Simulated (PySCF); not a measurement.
Gas-phase reaction: 3 ethylsilane ⇌ 3 SiH4 + 2 C3H6 (cyclic)

Method: PySCF energies plus ideal-gas RRHO corrections (1 bar). † marks an energy on the PBE0/def2-TZVP geometry and frequencies; other levels use their own. CCSD(T) freezes the core. 6-31G* has spherical d functions here. All species are closed-shell singlets. B3LYP is the form with VWN-RPA correlation. CCSD(T) isn't extrapolated to the basis-set limit; its ΔH°(298 K) is 279.3 kJ in def2-SVP and 300.5 kJ in def2-TZVPP. The harmonic model lacks anharmonicity and excited electronic states, which grow with temperature; levels with a mode under 35 cm⁻¹ are left out. Internal rotation in ethylsilane is treated as a harmonic vibration of one conformer, which makes the entropy rough.

ΔH° and ΔS° at 298 K: B3LYP/6-31G* 284 kJ, 194 J/K; B3LYP/def2-TZVP† 276 kJ, 193 J/K; CCSD(T)/def2-SVP† 279 kJ, 193 J/K; CCSD(T)/def2-TZVPP† 301 kJ, 193 J/K.

Problem. With the heat capacities included, give log10 K (1 bar) at 600, 800, 1200, 1800, 2000 K from B3LYP/6-31G*, B3LYP/def2-TZVP†, CCSD(T)/def2-SVP†, CCSD(T)/def2-TZVPP†.

Solution. 
```tsv
T (K)	B3LYP/6-31G*	B3LYP/def2-TZVP†	CCSD(T)/def2-SVP†	CCSD(T)/def2-TZVPP†
600	-14.8	-14.1	-14.4	-16.3
800	-8.8	-8.3	-8.5	-9.9
1200	-2.9	-2.6	-2.7	-3.7
1800	0.9	1.0	0.9	0.3
2000	1.6	1.7	1.6	1.1
```
